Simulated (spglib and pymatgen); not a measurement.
Space group C2/c (No. 15); a = 13.912 Å, b = 5.365 Å, c = 15.011 Å, α = γ = 90.00°, β = 91.78°

```json
[
 {"atom": "Ba", "site": "8f", "symmetry": "1", "x": "0.1919", "y": "0.0353", "z": "0.1235"},
 {"atom": "Cd", "site": "4e", "symmetry": "2", "x": "0.0000", "y": "0.5469", "z": "0.2500"},
 {"atom": "Cd", "site": "4b", "symmetry": "-1", "x": "0.0000", "y": "0.5000", "z": "0.0000"},
 {"atom": "Ga", "site": "8f", "symmetry": "1", "x": "0.3780", "y": "0.4890", "z": "0.1249"},
 {"atom": "F", "site": "8f", "symmetry": "1", "x": "0.0051", "y": "0.1135", "z": "0.6531"},
 {"atom": "F", "site": "8f", "symmetry": "1", "x": "0.3393", "y": "0.2806", "z": "0.2222"},
 {"atom": "F", "site": "8f", "symmetry": "1", "x": "0.3643", "y": "0.1961", "z": "0.0495"},
 {"atom": "F", "site": "8f", "symmetry": "1", "x": "0.2518", "y": "0.0499", "z": "0.4070"},
 {"atom": "F", "site": "8f", "symmetry": "1", "x": "0.0879", "y": "0.1571", "z": "0.4805"},
 {"atom": "F", "site": "8f", "symmetry": "1", "x": "0.1232", "y": "0.2701", "z": "0.3003"},
 {"atom": "F", "site": "8f", "symmetry": "1", "x": "0.0616", "y": "0.3953", "z": "0.1292"}
]
```

Primitive lattice vectors (Å):
```
 6.9561  -2.6824   0.0000
 6.9561   2.6824   0.0000
-0.4660   0.0000  15.0037
```

Compute the reciprocal basis b1, b2, b3 (a_i·b_j = 2π δ_ij).

rows in 1/Å:
```
 0.4516  -1.1712   0.0140
 0.4516   1.1712   0.0140
 0.0000   0.0000   0.4188
```

Zone volume 0.4430 Å⁻³.

How many irreducible k-points remain of a Γ-centred 8×8×4 mesh, with time reversal?

78 of 256.

Coordinates from mp-621924 of the Materials Project (computed, not measured). (spglib and pymatgen; tolerance 0.01 Å.)
